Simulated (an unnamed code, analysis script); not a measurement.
Computed results, one entry a study.

```
! title: LaCo2P2: non-collinear orders
! method: PBE, PAW set soft_1; spinors, patterns of moment directions started one by one (and 2 further levels or steps)
! program: the unnamed code and analysis script 1
! settings of one run: cutoff 420 eV, 8×7×8 k-mesh, Fermi-Dirac occupations, smearing width 0.05 eV, patterns started 6
! notes: Without spin–orbit coupling only the angles between moments count. Only the listed patterns were tried. In doubt: the program’s search for lower states was switched off, so a lower magnetic state than those reached may exist.
! lowest state found: ferromagnetic
! mean cosine between nearest magnetic neighbours there: 1.0
! net moment of the lowest state: 2.08 μB a cell
! mean moment in the lowest state: 0.508 μB
CELL_PARAMETERS angstrom
-3.80038 3.80038 0.00000
3.80038 3.80038 0.00000
1.90019 -1.90019 -5.50705
ATOMIC_POSITIONS crystal
La 0.00000 0.00000 0.00000
La 0.50000 0.50000 0.00000
Co 0.00000 0.25000 0.50000
Co 0.50000 0.75000 0.50000
Co 0.50000 0.25000 0.50000
Co 0.00000 0.75000 0.50000
P 0.64965 0.00000 0.29930
P 0.14965 0.50000 0.29930
P 0.35035 0.00000 0.70070
P 0.85035 0.50000 0.70070
```

Wall times in the study that this comes from, which may hold more runs than are used here (unnamed code, LaCo2P2, 10 atoms, cutoff 420 eV), on shared hosts:

| run | level | k-mesh | hardware | runs | wall time |
| --- | --- | --- | --- | --- | --- |
| SCF | PBE, spin-polarised | 6×4×6 | 2 threads of Arm Neoverse V1 | 1 | 75 s |
| SCF, from a saved state | PBE, spin-polarised | 8×7×8 | 4 threads of Arm Neoverse V1 | 1 | 34 s |
| SCF | PBE, noncollinear | 8×7×8 | 2 threads of Arm Neoverse V1 | 6 | 7.8 to 29 min each |

Each time is that of one step. Some steps read the files of earlier runs, which need not all be listed here.

[Logs and program files are shortened in this print: banners, set-up blocks, solver, clock and traceback lines can be left out without a mark of their own.]

[Logs are printed without paths, hosts, clocks, repeated set-up lines and the standing remarks that a program may print on its own settings, such as how far it seeks lower states.]

[Hosts, paths, dates, database ids (printed as entryN), source tags and the programs' standing remarks are cut or masked in the printed files.]
